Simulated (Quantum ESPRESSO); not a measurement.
## Effort and miss along a sweep of ecutwfc: LaF3 (P-3c1, 24 atoms in the cell)

Cell: a = 7.1672 Å, b = 7.1672 Å, c = 7.3318 Å, α = 90.00°, β = 90.00°, γ = 120.00°.

Computed with LDA (PZ), GBRV 1.5 ultrasoft (LDA) pseudopotentials (plane waves; Quantum ESPRESSO).

Base settings: ecutwfc = 40 Ry; ecutrho = 200 Ry; occupations = smearing; smearing = gauss; degauss = 0.0036749 Ry; potentials = {La: la_lda_v1.uspp.F.UPF, F: f_lda_v1.4.uspp.F.UPF}; K_POINTS = automatic 4 4 3 0 0 0; conv_thr = 1e-10 Ry; mixing_beta = 0.7.

Misses are taken against the tightest run, 52 Ry (ecutrho: 200 Ry → 260 Ry), which need not be fully converged itself. The energy is the free energy per atom.

The count of work is k-points × plane waves × bands × iterations; it is no time, and leaves out set-up, grids and terms that scale otherwise. Core times come from one kind of shared machine and are given to one figure; runs under 30 s give none.

The starting cell comes from a database of computed structures (which also holds hypothetical and non-ambient phases and stackings), without a prior relaxation at this level. In the base run, with a pressure of about -7 GPa the cell is away from its equilibrium volume at this level.

| ecutwfc | energy less reference (meV/atom) | pressure less reference (GPa) | largest difference in the force on any atom (eV/Å) | count of work / reference | core time / reference (rough) |
|---|---|---|---|---|---|
| 16 Ry (ecutrho: 200 Ry → 80 Ry) | 9659.69 | -318.92 | 0.396 | 0.15 | 0.1 |
| 20 Ry (ecutrho: 200 Ry → 100 Ry) | 3278.34 | -141.90 | 0.073 | 0.19 | 0.1 |
| 24 Ry (ecutrho: 200 Ry → 120 Ry) | 1082.91 | -59.12 | 0.077 | 0.31 | 0.2 |
| 28 Ry (ecutrho: 200 Ry → 140 Ry) | 321.74 | -22.46 | 0.017 | 0.42 | 0.3 |
| 32 Ry (ecutrho: 200 Ry → 160 Ry) | 83.82 | -7.63 | 0.004 | 0.52 | 0.3 |
| 36 Ry (ecutrho: 200 Ry → 180 Ry) | 17.74 | -2.17 | 0.003 | 0.62 | 0.5 |
| 40 Ry | 2.50 | -0.41 | 0.000 | 0.68 | 0.7 |
| 46 Ry (ecutrho: 200 Ry → 230 Ry) | 0.24 | 0.02 | 0.000 | 0.89 | 0.7 |
| 52 Ry (ecutrho: 200 Ry → 260 Ry) | 0.00 | 0.00 | 0.000 | 1.0 | 1 |

Coarsest setting among those run that, with all tighter ones, holds the energy within 20 meV/atom of the reference: 36 Ry (ecutrho: 200 Ry → 180 Ry), off by 18 meV/atom; its saving against the reference is no more than about a factor of 2 in the count of work.

Coarsest setting among those run that, with all tighter ones, holds the energy within 2 meV/atom of the reference: 46 Ry (ecutrho: 200 Ry → 230 Ry), off by 0.24 meV/atom; its saving against the reference is no more than about a factor of 2 in the count of work.

The step from 16 Ry (ecutrho: 200 Ry → 80 Ry) to 40 Ry: it takes the miss in the energy from 9700 to 2.5 meV/atom, for 4.6 times the count of work and roughly 6 times the time.
